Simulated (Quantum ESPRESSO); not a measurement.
Cs2TlGaF6, space group Fm-3m (No. 225):

```
CELL_PARAMETERS angstrom
      0.00000     4.66576     4.66576
      4.66576     0.00000     4.66576
      4.66576     4.66576     0.00000
ATOMIC_POSITIONS crystal
  Cs 0.25000 0.25000 0.25000
  Cs 0.75000 0.75000 0.75000
  Tl 0.00000 0.00000 0.00000
  Ga 0.50000 0.50000 0.50000
  F  0.29205 0.70795 0.70795
  F  0.70795 0.29205 0.29205
  F  0.70795 0.29205 0.70795
  F  0.29205 0.70795 0.29205
  F  0.70795 0.70795 0.29205
  F  0.29205 0.29205 0.70795
```
The cell comes from the Materials Project (a computed structure). It is Cs2TlGaF6 in Fm-3m; whether this form has been observed was not checked. Stability against distortions was not tested.

```csv
site,Wyckoff letter,site symmetry
Cs,c,-43m
Tl,a,m-3m
Ga,b,m-3m
F,e,4mm
```

Cores are frozen. Against all-electron runs on small test molecules, this scheme's |Vzz| missed by −6 to +4 % (−29 % in KF) on F.

### Question
Where does symmetry force the field gradient to vanish or to be axial, and what does a PBE PAW density (pw.x of a modified build of Quantum ESPRESSO, JTH datasets) with the all-electron reconstruction of Petrilli and co-workers give?

### Answer
| site | by symmetry | Vzz (a.u.) | η_Q |
|---|---|---|---|
| Cs | vanishes (cubic site) | 0 | – |
| Tl | vanishes (cubic site) | 0 | – |
| Ga | vanishes (cubic site) | 0 | – |
| F | axial, η = 0 (an axis of order 3 or more) | 1.011 | 0.00 |
